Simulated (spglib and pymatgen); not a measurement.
# V₆PbO₁₁: a form to analyse

An unreduced description of a crystal follows.

```xyz
36
Lattice="-3.4651 -3.4851 3.1540 -0.0972 3.0724 14.1001 -2.2252 8.0011 11.8023" Properties=species:S:1:pos:R:3 pbc="T T T"
O     -2.4067     5.9071    13.8355
O     -4.3716     4.3227    12.6957
O     -2.8896     6.3305    18.9925
O     -1.3165     3.3819    15.0128
O     -3.6442     6.7593    24.2297
O     -3.4099     6.6170    16.2874
O     -2.7721     1.5401     8.6087
O     -3.1043     1.6199    16.5075
O     -1.9543     8.4589    22.6916
O     -1.0822     3.2397     7.0706
O     -4.7844     4.4248    20.7171
O     -3.7228    -0.8812     7.6583
O     -3.4072     2.0891    13.7372
O     -5.0873     4.8939    17.9466
O     -0.7324     2.9763     9.8003
O     -2.4567     1.1618    11.3069
O     -1.8368     3.6685    12.3078
O     -4.1820     4.1215    15.4514
O     -3.9940     7.0226    21.4999
O     -2.3197     4.0920    17.4647
O     -4.0096     2.3924    19.0029
O     -2.2697     8.8371    19.9933
Pb    -1.8697     0.7619     6.1039
Pb    -2.7595     6.1646    11.0962
V     -2.8595     4.0332    14.0371
V     -1.8669     5.9658    17.2632
V     -3.6509     0.5555    14.7309
V     -4.6407     3.8268    22.6642
V     -2.9832    -0.7436    11.3260
V     -4.5407     5.9583    19.7233
V     -1.2506     0.9989     9.7490
V     -4.0958     3.2569    17.2271
V     -3.5509     2.6870    11.7901
V     -2.3146     3.4633     8.6001
V     -1.2020    -0.5372     2.6990
V     -2.9346    -2.2798     4.2760
```

Task: Determine the space group and list the independent atoms.

Result: Hexagonal, point group 6/mmm, Pearson symbol hP36; the primitive cell holds 36 atoms. Sites, in one of the equivalent choices of origin:

Space group P6₃/mmc (No. 194); a = b = 5.840 Å, c = 13.197 Å, α = β = 90.00°, γ = 120.00°

```json
[
 {"atom": "V", "site": "2d", "symmetry": "-6m2", "x": "0.6667", "y": "0.3333", "z": "0.2500"},
 {"atom": "V", "site": "4e", "symmetry": "3m.", "x": "0.0000", "y": "0.0000", "z": "0.1474"},
 {"atom": "V", "site": "6g", "symmetry": ".2/m.", "x": "0.5000", "y": "0.5000", "z": "0.5000"},
 {"atom": "Pb", "site": "2c", "symmetry": "-6m2", "x": "0.3333", "y": "0.6667", "z": "0.2500"},
 {"atom": "O", "site": "4f", "symmetry": "3m.", "x": "0.6667", "y": "0.3333", "z": "0.0877"},
 {"atom": "O", "site": "6h", "symmetry": "mm2", "x": "0.3021", "y": "0.1511", "z": "0.2500"},
 {"atom": "O", "site": "12k", "symmetry": ".m.", "x": "0.1708", "y": "0.3416", "z": "0.0807"}
]
```

The structure is the DFT-relaxed one (GGA, GGA+U or r2SCAN) of Materials Project entry mp-22371. (spglib and pymatgen; tolerance 0.01 Å.)
